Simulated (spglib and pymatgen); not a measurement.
This cell was written in a non-standard basis with a shifted origin.

```
Na3Cd
1.0
    6.97132     0.00000     5.61561
    6.97132     0.00000     0.00000
    3.48566     6.03734     0.00000
Cd Na
2 6
Direct
  0.99957   0.55656   0.88053
  0.49957   0.72323   0.54720
  0.99957   0.06401   0.38798
  0.49957   0.21578   0.56210
  0.49957   0.21578   0.03975
  0.99957   0.54167   0.38798
  0.49957   0.73813   0.03975
  0.99957   0.06401   0.86564
```

Question: Reduce this cell to its standard setting and name the space group.

Answer: Hexagonal, point group 6/mmm, Pearson symbol hP8; the primitive cell holds 8 atoms. Sites, in one of the equivalent choices of origin:

Space group P6₃/mmc (No. 194); a = 6.971 Å, b = 6.971 Å, c = 5.616 Å, α = 90.00°, β = 90.00°, γ = 120.00°

```tsv
atom	site	symmetry	x	y	z
Na	6h	mm2	0.1741	0.3482	0.2500
Cd	2d	-6m2	0.6667	0.3333	0.2500
```

The structure is the DFT-relaxed one (GGA, GGA+U or r2SCAN) of Materials Project entry mp-983509. Analysis: spglib and pymatgen, 0.01 Å.
